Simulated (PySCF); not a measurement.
Gas-phase reaction: 2 VOF3 + 4 FO ⇌ 2 VF5 + 3 O2

Method: PySCF energies (xtb for GFN2) plus ideal-gas RRHO corrections (1 bar). † marks an energy on the PBE0/def2-TZVP geometry and frequencies; other levels use their own. MP2 freezes the core. 6-31G* has spherical d functions here. Open shells (unrestricted): FO (multiplicity 2), O2 (multiplicity 3); the rest are closed-shell singlets. GFN2 has no spin-polarisation term. Spin-orbit splitting is ignored; it lowers the true energy and changes the entropy of FO. MP2 isn't extrapolated to the basis-set limit.

```
level              ΔH°(298 K), kJ
-----------------  --------------
GFN2-xTB                     -998
HF/6-31G*                     [?]
MP2/def2-TZVPP†               [?]
PBE/def2-SVP                -1011
PBE/def2-TZVP†                [?]
PBE0/def2-QZVP†               [?]
r2SCAN/def2-TZVP†           -1042
LDA/def2-TZVP†              -1098
```

Task: What belongs in the gaps?

Result: 
- HF/6-31G*, ΔH°(298 K), kJ: -822
- MP2/def2-TZVPP†, ΔH°(298 K), kJ: -846
- PBE/def2-TZVP†, ΔH°(298 K), kJ: -986
- PBE0/def2-QZVP†, ΔH°(298 K), kJ: -982
